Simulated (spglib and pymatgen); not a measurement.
Space group Pmmm (No. 47); a = 3.930 Å, b = 4.910 Å, c = 8.517 Å, α = β = γ = 90.00°

| atom | site | symmetry | x | y | z |
|---|---|---|---|---|---|
| Sm | 1e | mmm | 0.0000 | 0.5000 | 0.0000 |
| Y | 1c | mmm | 0.0000 | 0.0000 | 0.5000 |
| Co | 2r | mm2 | 0.0000 | 0.5000 | 0.3339 |
| Co | 2q | mm2 | 0.0000 | 0.0000 | 0.1676 |
| Co | 1h | mmm | 0.5000 | 0.5000 | 0.5000 |
| Co | 1b | mmm | 0.5000 | 0.0000 | 0.0000 |
| Co | 4v | m.. | 0.5000 | 0.2489 | 0.2515 |

Problem. Which reflections appear in the electron diffraction pattern down [101]?

Solution. one of each Friedel pair, out to 0.86 1/Å (kinematic intensities, thin crystal, no double diffraction; above 0.5 % of the strongest):

```
hkl      g (1/Å)  d (Å)  I (%)
-------  -------  -----  -----
010        0.204  4.910    0.7
1 0 -1     0.280  3.569    0.7
1 1 -1     0.346  2.887     31
1 -1 -1    0.346  2.887     31
020        0.407  2.455     60
2 0 -2     0.560  1.784    0.7
1 3 -1     0.672  1.488    9.1
1 -3 -1    0.672  1.488    9.1
2 2 -2     0.693  1.443     42
2 -2 -2    0.693  1.443     42
040        0.815  1.228    100
3 1 -3     0.865  1.156     42
3 -1 -3    0.865  1.156     42
```

Coordinates from mp-1219018 of the Materials Project (computed, not measured). Analysis: spglib and pymatgen, 0.01 Å.
